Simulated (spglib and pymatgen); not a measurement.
Space group P2₁/c (No. 14); a = 5.169 Å, b = 11.486 Å, c = 6.511 Å, α = γ = 90.00°, β = 91.83°

```
atom  site  symmetry       x       y       z
----  ----  --------  ------  ------  ------
K       4e         1  0.2392  0.3392  0.4892
Te      4e         1  0.2506  0.5770  0.0066
O       4e         1  0.0603  0.0463  0.3312
O       4e         1  0.4381  0.4458  0.1602
O       4e         1  0.5931  0.1810  0.2965
O       4e         1  0.1016  0.8077  0.3303
```

Problem. Do the factor-group analysis of the Γ-point phonons.

Solution. Point group 2/m, 24 atoms in the primitive cell, 72 modes. Γ = 18Ag + 18Bg + 18Au + 18Bu. Acoustic: Au + 2Bu. IR active: 17Au + 16Bu. Raman active: 18Ag + 18Bg. Silent: none. (Labels as in phonopy's character tables, standard setting.)

Problem. Can this crystal be polar, piezoelectric or chiral, and how many independent tensor components has it?

Solution. 
```
Property                                                                                                    Result
------------------------  ----------------------------------------------------------------------------------------
Point group                                                                                                    2/m
Centre of inversion                                                                                            yes
Chiral (Sohncke) group                                                                                          no
Spontaneous polarisation                                                                                 forbidden
Dielectric tensor                                                       4 independent; non-zero ε11, ε22, ε33, ε13
Piezoelectric tensor                                                                                      all zero
Elastic tensor            13 independent; non-zero C11, C12, C13, C15, C22, C23, C25, C33, C35, C44, C46, C55, C66
```

(Cartesian frame: b along y, a along x; Voigt indices.)

Structure: Materials Project mp-1192052, relaxed with DFT. By spglib and pymatgen, symprec 0.01 Å.
